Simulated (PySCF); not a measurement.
Gas-phase reaction: WO₃ + N₂O + 2 F = WO₂F₂ + 2 NO

Energies from PySCF, thermal terms from the rigid-rotor harmonic-oscillator model, ideal gas at 1 bar. † marks an energy on the PBE0/def2-TZVP geometry and frequencies; other levels use their own. Open shells (unrestricted): F (multiplicity 2), NO (multiplicity 2); the rest are closed-shell singlets. Spin-orbit splitting is ignored; it lowers the true energy and changes the entropy of F, NO. W: scalar-relativistic def2 core potential, no spin-orbit coupling. WO₂F₂: computed as isolated molecules; such fragments, hydroxides, amides, oligomers or adducts are transient or little studied in the gas.

ωB97X-V/def2-TZVP† gives ΔH°(298 K) = -777 kJ.

Task: What do BLYP/def2-TZVP†, PBE/def2-TZVP†, PBE/def2-SVP give?

Result: BLYP/def2-TZVP†: -724 kJ; PBE/def2-TZVP†: -719 kJ; PBE/def2-SVP: -735 kJ. For scale, ΔH°(298 K) is -777 kJ at this level, -765 kJ at ωB97M-V/def2-TZVP†, and runs from -794 to -441 kJ over the 18 levels computed.
